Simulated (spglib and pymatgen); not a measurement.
# Er$_{2}$V$_{2}$O$_{7}$ structure problem

A powder of Er₂V₂O₇ is cubic.

Simulated powder pattern, Cu Kα, λ = 1.54184 Å (kinematic, ideal powder, no thermal factors, no anomalous dispersion; the 18 strongest lines at most, above 1 %, up to 2θ = 90°):

```tsv
2θ (°)	I/Imax (%)
15.44	30
29.81	17
31.17	100
36.15	30
39.52	21
47.53	11
52.05	47
54.63	9.6
61.92	41
65.01	9.3
67.27	4.9
73.13	4.9
76.70	6.7
78.82	3.3
84.40	3.7
85.09	17
87.85	14
89.92	4.6
```

Task: Assign Miller indices and find the cell.

Result: With 1/d² = (h² + k² + l²)/a², the values of sin²θ stand in the ratios 3 : 11 : 12 : 16 : 19 : 27 : 32 : 35 : 44 : 48 : 51 : 59 : 64 : 67 : 75 : 76 : 80 : 83. Centring F, a = b = c = 9.940 Å, α = β = γ = 90.00°. Lines: 15.44° (111), 29.81° (311), 31.17° (222), 36.15° (400), 39.52° (331), 47.53° (511)+(333), 52.05° (440), 54.63° (531), 61.92° (622), 65.01° (444), 67.27° (711)+(551), 73.13° (553)+(731), 76.70° (800), 78.82° (733), 84.40° (751)+(555), 85.09° (662), 87.85° (840), 89.92° (753)+(911). The structure behind the pattern has space group Fd-3m, origin choice 1 (No. 227); the lines alone need not fix it.

Coordinates from mp-557684 of the Materials Project (computed, not measured). Worked out with spglib and pymatgen to 0.01 Å.
